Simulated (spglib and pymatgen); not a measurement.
Space group P6₃/mmc (No. 194); a = b = 4.245 Å, c = 16.618 Å, α = β = 90.00°, γ = 120.00°

```tsv
atom	site	symmetry	x	y	z
Yb	2b	-6m2	0.0000	0.0000	0.2500
Yb	2a	-3m.	0.0000	0.0000	0.0000
Ga	4f	3m.	0.3333	0.6667	0.1579
Ge	4f	3m.	0.6667	0.3333	0.1106
```

The cell is strained by -3 % along [010]; perpendicular directions and fractional coordinates are kept.

**Question.** Give the symmetry of the changed crystal and its independent sites.

**Answer.** Orthorhombic, point group mmm (order 8, from 24), Pearson symbol oS24. Sites in one of the equivalent settings:

Space group Cmcm (No. 63); a = 4.118 Å, b = 7.352 Å, c = 16.618 Å, α = β = γ = 90.00°

| atom | site | symmetry | x | y | z |
|---|---|---|---|---|---|
| Yb | 4c | m2m | 0.0000 | 0.0000 | 0.2500 |
| Yb | 4a | 2/m.. | 0.0000 | 0.0000 | 0.0000 |
| Ga | 8f | m.. | 0.0000 | 0.6667 | 0.1579 |
| Ge | 8f | m.. | 0.0000 | 0.3333 | 0.1106 |

Structure: Materials Project mp-12846, relaxed with DFT. Analysis: spglib and pymatgen, 0.01 Å.
